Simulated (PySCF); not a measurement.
Si(CCH)2(H)(OH) (C4H4OSi), SMILES C#C[SiH](O)C#C.

Geometry optimised at TPSSh-D3(BJ)/def2-SVP. The structure was generated by enumeration, and PubChem lists no compound with its InChIKey, so it may never have been made. The values are those of a single conformer.

Two levels are set side by side: TDA-PBE/def2-SVPD (PySCF) and TDA-B3LYP/def2-SVPD (PySCF). Vertical, same geometry. The lowest singlet is HOMO→LUMO 76 %, HOMO−1→LUMO 21 % with PBE and HOMO→LUMO 74 %, HOMO−1→LUMO 16 % with the other functional; states are paired by order. Differences are taken from unrounded values.

```
quantity                              TDA-B3LYP
------------------------------------  ---------
lowest singlet excitation (eV)             5.52
lowest triplet excitation (TDA) (eV)       4.71
```

Question: What does TDA-PBE give, and how far is it from TDA-B3LYP? (The exact figures need the calculation; the answer reports its results.)

Answer: 
```json
[
 {"quantity": "lowest singlet excitation (eV)", "TDA-PBE": "5.22", "TDA-PBE minus TDA-B3LYP": "-0.30"},
 {"quantity": "lowest triplet excitation (TDA) (eV)", "TDA-PBE": "4.59", "TDA-PBE minus TDA-B3LYP": "-0.12"}
]
```

Functionals without exact exchange tend to place singlet excitations lower, as here. Differences between two approximate levels are no errors against the true value.

Rough cost on one machine, each run with all the roots and properties that it gave: TDA-B3LYP against TDA-PBE about 2 times.
